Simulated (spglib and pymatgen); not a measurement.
**Rb$_{2}$ScAgCl$_{6}$: a form to analyse**

Space group Fm-3m (No. 225); a = b = c = 10.4800 Å, α = β = γ = 90.00°

| atom | site | symmetry | x | y | z |
|---|---|---|---|---|---|
| Rb | 8c | -43m | 0.2500 | 0.2500 | 0.2500 |
| Sc | 4a | m-3m | 0.0000 | 0.0000 | 0.0000 |
| Ag | 4b | m-3m | 0.5000 | 0.5000 | 0.5000 |
| Cl | 24e | 4m.m | 0.0000 | 0.0000 | 0.2386 |

### Question
With the formal charges Rb +1, Sc +3, Ag +1, Cl -1, give the electrostatic site potentials and the Ewald energy per formula unit.

### Answer
Ewald energy -75.23 eV per Rb2ScAgCl6 (-7258 kJ/mol). Potentials: Rb (8c) -7.39 V, Sc (4a) -23.05 V, Ag (4b) -11.11 V, Cl (24e) 9.23 V (zero of potential: the cell average). This is the point-charge term alone, without repulsion, polarisation or covalency.

The structure is the DFT-relaxed one (GGA, GGA+U or r2SCAN) of Materials Project entry mp-1110795. Worked out with spglib and pymatgen to 0.01 Å.
